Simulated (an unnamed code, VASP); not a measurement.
# PtF3: VASP beside the unnamed code, part 2 of 2

Aim: how closely do two programs agree when they are given the same cell, functional and k mesh? The cell is taken from a series of runs on this material, whose earlier steps may have relaxed, scaled, displaced or heated it; both programs get it as it stands.

VASP 6.6.1 and the unnamed code.

So far: Set-up; VASP: single point, PBEsol.

**3. The unnamed code: single point, PBEsol**

Level of this step: the unnamed code beside VASP: Kohn-Sham DFT, plane waves, PBEsol (unnamed code).

The unnamed code runs on its default PAW (the set named soft_2) files.

The same cell, functional, mesh and smearing now go to the unnamed code, which takes its cutoff from its data sets.

input.yaml reads:

```yaml
crystal:
  lattice:
    - [4.68466409, -2.34233204, 2.34233204]
    - [-2.34233204, -2.34233204, -4.68466409]
    - [16.4632584, 16.4632584, -16.4632584]
  atoms:
    - { symbol: Pt, position: [0.3333333333, 0.6666666667, 0.3218914824] }
    - { symbol: Pt, position: [0.6666666667, 0.3333333333, 0.3218914824] }
    - { symbol: F, position: [0.3592576517, 0.0, 0.3539471074] }
    - { symbol: F, position: [0.0, 0.3592576517, 0.3539471074] }
    - { symbol: F, position: [0.6407423483, 0.6407423483, 0.3539471074] }
    - { symbol: F, position: [0.6407423483, 0.0, 0.2898358575] }
    - { symbol: F, position: [0.0, 0.6407423483, 0.2898358575] }
    - { symbol: F, position: [0.3592576517, 0.3592576517, 0.2898358575] }
  periodic: [true, true, false]
kpoints:
  mp_grid: { grid: [6, 6, 1] }
  band_path:
    path:
      - [0.0, 0.0, 0.0]
      - [0.5, 0.0, 0.0]
      - [0.33333333, 0.33333333, 0.0]
      - [0.0, 0.0, 0.0]
    npoints: 10
hamiltonian:
  xc: pbesol
scf:
  occupations: { method: gaussian, width: 0.08 }
  n_extra_bands: 24
  max_iter: 150
  lower_state_search: "off"
output:
  eigenvalues: true
  forces: true
  stress: true
  fatbands: true
  write_density: true
  write_potential: true
  elf: true
  volumetric_format: npy
```

Started as:

```
> dft run input.yaml --threads 4 --pin off --max-ram 14745MiB --backend cpu --events-out ev --progress --plain --runs-dir out
```

Numbers of over 12 decimals in the logs are rounded to 6 here.

Output:

```text
Warning: crystal.periodic: the lattice vector that does not repeat stood 1e-7° off the slab's normal, 28.515 Å along it as the deck builds it. The run solves the slab on a vector along the normal, 28.515 Å long, with every atom where it was (on the deck's vector they left 26.69 Å outside them, and the widest stretch free of ions among them is 0.91 Å). A fractional position that the run reports is one of the run's cel [...]
crystal.periodic: the lattice vector that does not repeat stood 1e-7° off the slab's normal, 28.515 Å along it as the deck builds it. The run solves the slab on a vector along the normal, 28.515 Å long, with every atom where it was (on the deck's vector they left 26.69 Å outside them, and the widest stretch free of ions among them is 0.91 Å). A fractional position that the run reports is one of the run's cell, which  [...]
scf.n_extra_bands = 24 over 39 filled bands (N_el = 78.0): the run solves 63 bands
Engine: dft, aarch64-unknown-linux-gnu
Pseudopotentials: kind: paw
Pseudopotential: Pt, paw, valence charge 18, recommended cutoff 420 eV (normal), Pt.paw
Pseudopotential: F, paw, valence charge 7, recommended cutoff 420 eV (normal), F.paw
Functional definition: PBEsol
  exchange = pbesol_x
  correlation = pbesol_c
Crystal: 8 atoms, lattice volume = 812.934 Å³
Basis set: ecut = 420 eV, 15959 PW (Γ), exchange–correlation on 80×80×384 points (8 copies of the dense FFT grid, shifted against one another)
Bands: 63, of which v1, the nominal top of the filled ones, is band 39 counted from 1 (38 counted from 0)
Symmetry: 12 space group operations
Space group: P-31m (ITA 162), of the structure as read, at distance tolerance 9.3e-5 Å
k-points: 7 of 36
Non-local potential: Pt, projectors of the file, l = 0: 3, l = 1: 2, l = 2: 2, l = 3: 1
Non-local potential: F, projectors of the file, l = 0: 2, l = 1: 2, l = 2: 1
[...]
PAW frozen core: F, regenerated for the run's functional, and the local potential with it (the file was generated under x = pbe(κ = 0.804, μ = 0.219515), c = pbe(β = 0.066725))
PAW one-centre angular grid: Pt, 590 points (default); XC on 64 Gauss nodes
PAW one-centre angular grid: F, 110 points (default); XC on 64 Gauss nodes
Initial density: superposition of atomic densities (neutral atoms: chi_scale 0, normalization atom), corrected by the library's trained network
Initial wavefunctions: pseudopotential atomic-orbital guess
Functional: x = pbesol(κ = 0.804, μ = 0.123457), c = pbesol(β = 0.046)
SCF iter   1: F=—  HF=-29561.404894 eV  |F-HF|=—  |Δ(HF+E_count)|=         —  Δρ=7.04e-3  dr2=2.67e-1  ethr=1.77e-3  ⟨swp⟩=8.4  Hψ=2406  notcnv=0  defer=86
preconditioner: auto → LDOS  [metal: Δε(μ)=0.046 eV  Ē_g=15.972 eV  σ=0.080 eV  W_gap=0.30  n_scr=94 (ndim 8)  ℏωp=10.3 eV  f_vac=0.842  D(μ)=5.25/eV (n_scr^D=8)  β→1.0]
SCF iter   2: F=—  HF=-29561.360969 eV  |F-HF|=—  |Δ(HF+E_count)|=   4.39e-2  Δρ=4.30e-3  dr2=7.76e-2  ethr=3.42e-4  ⟨swp⟩=2.7  Hψ=828  notcnv=0  defer=117
SCF iter   3: F=—  HF=-29561.347091 eV  |F-HF|=—  |Δ(HF+E_count)|=   1.39e-2  Δρ=2.18e-3  dr2=3.36e-2  ethr=9.95e-5  ⟨swp⟩=2.9  Hψ=757  notcnv=0  defer=117
SCF iter   4: F=—  HF=-29561.345914 eV  |F-HF|=—  |Δ(HF+E_count)|=   1.18e-3  Δρ=1.06e-3  dr2=9.18e-3  ethr=4.30e-5  ⟨swp⟩=1.7  Hψ=396  notcnv=0  defer=117
SCF iter   5: F=—  HF=-29561.346589 eV  |F-HF|=—  |Δ(HF+E_count)|=   6.75e-4  Δρ=2.44e-4  dr2=1.92e-4  ethr=1.18e-5  ⟨swp⟩=2.6  Hψ=619  notcnv=0  defer=117
SCF iter   6: F=—  HF=-29561.346689 eV  |F-HF|=—  |Δ(HF+E_count)|=   1.00e-4  Δρ=5.05e-5  dr2=1.59e-5  ethr=2.46e-7  ⟨swp⟩=3.1  Hψ=702  notcnv=0  defer=117
SCF iter   7: F=—  HF=-29561.347000 eV  |F-HF|=—  |Δ(HF+E_count)|=   3.11e-4  Δρ=1.32e-5  dr2=1.29e-6  ethr=2.03e-8  ⟨swp⟩=2.9  Hψ=691  notcnv=0  defer=117
SCF iter   8: F=—  HF=-29561.347001 eV  |F-HF|=—  |Δ(HF+E_count)|=   7.27e-7  Δρ=6.20e-6  dr2=1.94e-7  ethr=1.66e-9  ⟨swp⟩=2.7  Hψ=658  notcnv=0  defer=117
SCF iter   9: F=-29561.347001 eV  HF=-29561.347001 eV  |F-HF|=2.16e-8  |Δ(HF+E_count)|=   2.46e-7  Δρ=5.36e-7  dr2=1.20e-9  ethr=1.28e-10  ⟨swp⟩=40.7  Hψ=6047  notcnv=0
SCF 1 converged in 9 iterations: F = -29561.347001 eV  dr2 = 1.20e-9
  greatest PAW one-centre occupation: 1.000 electrons in one spin orbital (limit 2), on the Pt atom at site 1 (counted from 0), in its partial waves of l = 0
NSCF: frozen V_eff on 31 k-points
WARN: The output density's exchange-correlation potential varies sharply where the density is thin. Do not read a vacuum level from v_tot or v_xc, or from such a field of the output density. On a cell that repeats whose density bears no net charge and no dipole along the vacuum's axis use v_es (v_loc + v_h of the components); under efield.dipole_correction with no amplitude use v_es + v_field, which holds any externa [...]
SCF converged after 9 iterations
Free energy (F): -29561.347001 eV
Harris-Foulkes:  -29561.347001 eV  (|F-HF|=2.16e-8)
Internal energy: -29561.329206 eV  (E = F + TS)
E sigma→0 (E₀):  -29561.338104 eV
Entropy (-TS):   -0.017795 eV (-2.224 meV/atom)
Fermi energy:    -6.255784 eV
--- Per-component energies (eV) ---
  E_band       = -2050.003690
  E_kinetic    = 2493.191628
  E_local      = -129026.207848  (includes V_loc(G=0)·N_el)
  E_nonlocal   = 853.758169
  E_hartree    = 62898.920158
  E_xc         = -980.603424
  E_vxc        = -1197.460494  (∫ρ·V_xc dr)
  E_paw        = -19791.273333  (= ΣΔE_a)
  E_vpaw       = -971.138201  (= ΣTr[D̂ρ^β])
  E_aug_tail   = 0.012752  (compensation charges beyond the density's cutoff)
  E_ewald      = 53990.044073
  E_core_change = 0.828618  (= ΣΔE_core)
  E_smearing   = -0.017795  (= −TS)
  E_closure    = 0.000000  (closes the sum)
  Σ components = -29561.347001   (vs F -29561.347001, Δ=0.00e0)
--- Forces (eV/Å), atoms counted from 1 ---
  atom   1  Pt    -0.00000000    -0.00000000    -0.00000000
  atom   2  Pt     0.00000000     0.00000000     0.00000000
  atom   3  F      0.00124711     0.00407361    -0.00407361
  atom   4  F      0.00407361     0.00407361    -0.00124711
  atom   5  F      0.00407361     0.00124711    -0.00407361
  atom   6  F     -0.00124711    -0.00407361     0.00407361
  atom   7  F     -0.00407361    -0.00407361     0.00124711
  atom   8  F     -0.00407361    -0.00124711     0.00407361
  max |Σ_I F_I| component: 1.60e-17 eV/Å
--- 2D stress c σ (N/m, compression-positive) ---
        0.007843      -0.003922       0.003922
       -0.003922       0.007843       0.003922
        0.003922       0.003922       0.007843
  P = ½ c Tr σ = 0.0118 N/m
--- Band table (eV; the first three rows and the last of 7) ---
  k-point 0: bands = [... 35 lower, -7.9620, -7.9620, -7.6804, -6.2606, -6.2606, -5.1636, -5.1636, -3.1196, ... 20 higher]
  k-point 1: bands = [... 35 lower, -7.8902, -7.8842, -7.7029, -6.3006, -6.2144, -5.2506, -5.1505, -2.8695, ... 20 higher]
  k-point 2: bands = [... 35 lower, -7.8461, -7.7996, -7.7789, -6.3668, -6.1346, -5.3981, -5.1369, -2.1867, ... 20 higher]
  k-point 6: bands = [... 35 lower, -8.0300, -8.0300, -7.7821, -6.4499, -5.8110, -5.8110, -4.9889, -0.9579, ... 20 higher]
  ° read free of the cell's end (the report's vacuum.weakly_bound_levels)
  °? not known for the slab's own: over its row's bound_up_to_ev there, or no deeper under its free states than its continued_xc_part_ev in size
```

It took 28 s on 4 threads of Arm Neoverse V2, shared host; peak memory 1.7 GiB.

**4. Side by side**

Known differences besides the potentials themselves: the unnamed code cuts the interaction across the vacuum, VASP repeats the sheet with a dipole correction (LDIPOL); the data sets hold 78 valence electrons in the unnamed code (on its default PAW (the set named soft_2) files) and 62 in VASP; the cutoff is 420 eV in the unnamed code and 520 eV in VASP; the unnamed code makes its cores anew for this functional, VASP keeps those of its PBE data sets. Total energies have different zeros and are not compared.

Forces (eV/Å; atoms numbered as in POSCAR):

| atom | unnamed code x, y, z | VASP x, y, z |
| --- | --- | --- |
| Pt1 | 0.000, 0.000, 0.000 | 0.000, 0.000, 0.000 |
| Pt2 | 0.000, 0.000, 0.000 | 0.000, 0.000, 0.000 |
| F3 | 0.001, 0.004, -0.004 | -0.003, 0.052, -0.052 |
| F4 | 0.004, 0.004, -0.001 | 0.052, 0.052, 0.003 |
| F5 | 0.004, 0.001, -0.004 | 0.052, -0.003, -0.052 |
| F6 | -0.001, -0.004, 0.004 | 0.003, -0.052, 0.052 |
| F7 | -0.004, -0.004, 0.001 | -0.052, -0.052, -0.003 |
| F8 | -0.004, -0.001, 0.004 | -0.052, 0.003, 0.052 |

The forces differ by 34 meV/Å r.m.s., where the r.m.s. force is 0.003 eV/Å in the unnamed code and 0.037 eV/Å in VASP: the atoms lie near their places of rest in the unnamed code, so a percentage would say little (all taken over all components). Where the cell holds vacuum, a pressure given here is an average over it and none of the material.

**5. Further runs**

Further runs change the set-up of one program: the unnamed code's method, potentials or start, or VASP's data sets, cutoff or form of LDA. The table gives that difference for each run.

| run | r.m.s. force difference (meV/Å) |
| --- | --- |
| as above | 34 |
| VASP with the data sets Pt_sv_GW and F | 22 |

**6. Summary of results**

| Property | Result |
| --- | --- |
| r.m.s. force difference (single point, PBEsol) | 34 meV/Å |

The r.m.s. force difference is 34 meV/Å (single point, PBEsol), beyond the 12 meV/Å picked in this series as the mark of a large difference. The data sets hold unlike numbers of valence electrons (78 in the unnamed code and 62 in VASP), so part of the differences may come from the potentials. Single point, PBEsol, VASP with the data sets Pt_sv_GW and F: r.m.s. force difference goes from 34 to 22 meV/Å. Such differences can come from data sets, numerical settings and the points named under the comparisons, not from the functional's error against experiment.

[Lines on the potential files, build, host, timing and source positions are cut from VASP's logs without a mark.]

[Logs are printed without paths, hosts, clocks, repeated set-up lines and the standing remarks that a program may print on its own settings, such as how far it seeks lower states.]

[Hosts, paths, dates, database ids (printed as entryN), source tags and the programs' standing remarks are cut or masked in the printed files.]

[VASP runs that did not converge can be left out without a line of their own.]
